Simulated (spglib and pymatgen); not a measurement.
Space group Pnma (No. 62); a = 7.2565 Å, b = 22.7873 Å, c = 6.9273 Å, α = β = γ = 90.00°

```csv
atom,site,symmetry,x,y,z
Nd,8d,1,0.3802,0.1038,0.0550
Nd,4c,.m.,0.4528,0.2500,0.4432
S,8d,1,0.1662,0.1745,0.3018
Br,4c,.m.,0.1704,0.7500,0.3646
Br,8d,1,0.0211,0.1199,0.8486
Br,8d,1,0.1781,0.0211,0.3334
```

Decompose the zone-centre vibrations into irreducible representations and say which are IR or Raman active.

Point group mmm, 40 atoms in the primitive cell, 120 modes. Γ = 16Ag + 14B1g + 16B2g + 14B3g + 14Au + 16B1u + 14B2u + 16B3u. Acoustic: B1u + B2u + B3u. IR active: 15B1u + 13B2u + 15B3u. Raman active: 16Ag + 14B1g + 16B2g + 14B3g. Silent: 14Au. (Labels as in phonopy's character tables, standard setting.)

Structure: Materials Project mp-28297, relaxed with DFT. Worked out with spglib and pymatgen to 0.01 Å.
